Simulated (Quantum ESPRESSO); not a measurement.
```
LiRb2AsF6
1.0
    0.00000     4.26269     4.26269
    4.26269     0.00000     4.26269
    4.26269     4.26269     0.00000
Rb Li As F
2 1 1 6
Direct
  0.25000   0.25000   0.25000
  0.75000   0.75000   0.75000
  0.50000   0.50000   0.50000
  0.00000   0.00000   0.00000
  0.24489   0.24489   0.75511
  0.75511   0.75511   0.24489
  0.75511   0.24489   0.24489
  0.24489   0.75511   0.75511
  0.24489   0.75511   0.24489
  0.75511   0.24489   0.75511
```
Geometry: a computed entry of the Materials Project; it was not checked against measured cells. It is Rb2LiAsF6 in Fm-3m; whether this form has been observed was not checked. Stability against distortions was not tested.

With PBE (a modified build of Quantum ESPRESSO; gradients by PAW reconstruction on its ground state; JTH PAW datasets, 22.5 Ha):

| quantity | PBE |
|---|---|
| Vzz F (a.u.) | 0.899 |

Cores are frozen. Against all-electron runs on small test molecules, this scheme's |Vzz| missed by −6 to +4 % (−29 % in KF) on F.

Q: What does the LDA, on its own JTH datasets and the same geometry, give?

A: 
```json
[
 {"quantity": "Vzz F (a.u.)", "LDA": "0.877", "LDA − PBE": "-0.022"}
]
```
